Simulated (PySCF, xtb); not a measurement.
Be(SeH)(OSiH3) (BeH₄OSeSi), SMILES [SiH3][O][Be][SeH].

xtb with GFN2-xTB at its own geometry gives an orbital gap of 4.58 eV and a dipole moment of 4.00 D.

Geometry optimised at PBE0-D3(BJ)/def2-SVP. The structure was generated by enumeration; whether it is a known compound was not checked. Other conformers were not sampled.

Problem. What does PBE/def2-TZVPD in PySCF give? (An estimate is asked for; the answer gives what the named calculation found.)

Solution. gap 4.64 eV (levels -6.09 and -1.45 eV), dipole 0.81 D.
